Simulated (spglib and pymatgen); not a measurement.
## VSi2 in P6₂22

Space group P6₂22 (No. 180); a = b = 4.535 Å, c = 6.319 Å, α = β = 90.00°, γ = 120.00°

```tsv
atom	site	symmetry	x	y	z
V	3d	222	0.5000	0.0000	0.5000
Si	6j	..2	0.3250	0.1625	0.1667
```

All V atoms are moved by 0.15 Å along [111], the rest is kept.

What space group results, and how do the sites split?

Triclinic, point group 1 (order 1, from 12), Pearson symbol aP9. Sites in one of the equivalent settings:

Space group P1 (No. 1); a = 4.5348 Å, b = 4.5348 Å, c = 6.3189 Å, α = 90.00°, β = 90.00°, γ = 120.00°

| atom | site | symmetry | x | y | z |
|---|---|---|---|---|---|
| V | 1a | 1 | 0.0193 | 0.5193 | 0.1860 |
| V | 1a | 1 | 0.5193 | 0.0193 | 0.5193 |
| V | 1a | 1 | 0.5193 | 0.5193 | 0.8526 |
| Si | 1a | 1 | 0.8375 | 0.6750 | 0.5000 |
| Si | 1a | 1 | 0.1625 | 0.8375 | 0.8333 |
| Si | 1a | 1 | 0.3250 | 0.1625 | 0.1667 |
| Si | 1a | 1 | 0.1625 | 0.3250 | 0.5000 |
| Si | 1a | 1 | 0.8375 | 0.1625 | 0.8333 |
| Si | 1a | 1 | 0.6750 | 0.8375 | 0.1667 |

Structure: Materials Project mp-10711, relaxed with DFT. (spglib and pymatgen; tolerance 0.01 Å.)
